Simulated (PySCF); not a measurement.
Gas-phase reaction: 3 BH2Cl + 3 BCl + 3 N2 = 2 B3N3Cl3H3

Energies from PySCF (xtb for GFN2), thermal terms from the rigid-rotor harmonic-oscillator model, ideal gas at 1 bar. † marks an energy on the PBE0/def2-TZVP geometry and frequencies; other levels use their own. 6-31G* has spherical d functions here. All species are closed-shell singlets. BH2Cl: computed as isolated molecules; such fragments, hydroxides, amides, oligomers or adducts are transient or little studied in the gas.

ωB97M-V/def2-TZVP† gives ΔH°(298 K) = -2347 kJ.

**Question.** What do GFN2-xTB, PBE0/def2-SVP†, HF/6-31G* give?

**Answer.** GFN2-xTB: -2624 kJ; PBE0/def2-SVP†: -2615 kJ; HF/6-31G*: -2092 kJ. For scale, ΔH°(298 K) is -2347 kJ at this level, -2358 kJ at ωB97X-V/def2-TZVP†, and runs from -2884 to -2053 kJ over the 18 levels computed.
